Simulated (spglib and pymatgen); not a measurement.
Ti₄NiS₈ structure problem

Ti4NiS8: monoclinic, a = 11.4015 Å, b = 6.8338 Å, c = 8.1694 Å, α = 90.00°, β = 133.77°, γ = 90.00°.

Q: Compute d for (-2 0 3) and (-2 2 1) and their interplanar angle.

A: d(-2 0 3) = 2.611 Å, d(-2 2 1) = 2.931 Å, angle between normals 76.2°; both lie in the zone [-3 -2 -2].

Q: Give the spacings of the planes (-2 1 2) and (3 0 -2) and the angle between them.

A: d(-2 1 2) = 3.505 Å, d(3 0 -2) = 3.609 Å, angle between normals 140.5°; both lie in the zone [-2 2 -3].

Q: Give the spacings of the planes (032) and (0 1 -1) and the angle between them.

A: d(032) = 1.803 Å, d(0 1 -1) = 4.465 Å, angle between normals 86.9°; both lie in the zone [-1 0 0].

The structure is the DFT-relaxed one (GGA, GGA+U or r2SCAN) of Materials Project entry mp-1104366. Worked out with spglib and pymatgen to 0.01 Å.
